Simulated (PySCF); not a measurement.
Gas-phase reaction: B2H6 ⇌ 2 BH + 4 H

Energies from PySCF, thermal terms from the rigid-rotor harmonic-oscillator model, ideal gas at 1 bar. † marks an energy on the PBE0/def2-TZVP geometry and frequencies; other levels use their own. MP2 freezes the core. 6-31G* has spherical d functions here. Open shells (unrestricted): H (multiplicity 2); the rest are closed-shell singlets. B3LYP is the form with VWN-RPA correlation. MP2 isn't extrapolated to the basis-set limit.

```
level               ΔH°(298 K), kJ
------------------  --------------
B3LYP/6-31G*                  1759
BLYP/def2-TZVP†         (withheld)
HF/6-31G*               (withheld)
HF/def2-TZVP†                 1403
MP2/def2-TZVPP†         (withheld)
PBE/def2-SVP                  1768
PBE/def2-TZVP†                1757
PBE0/def2-QZVP†               1762
PBE0/def2-SVP†                1768
ωB97X-V/def2-TZVP†      (withheld)
```

### Question
What belongs in the gaps?

### Answer

- BLYP/def2-TZVP†, ΔH°(298 K), kJ: 1708
- HF/6-31G*, ΔH°(298 K), kJ: 1413
- MP2/def2-TZVPP†, ΔH°(298 K), kJ: 1711
- ωB97X-V/def2-TZVP†, ΔH°(298 K), kJ: 1743
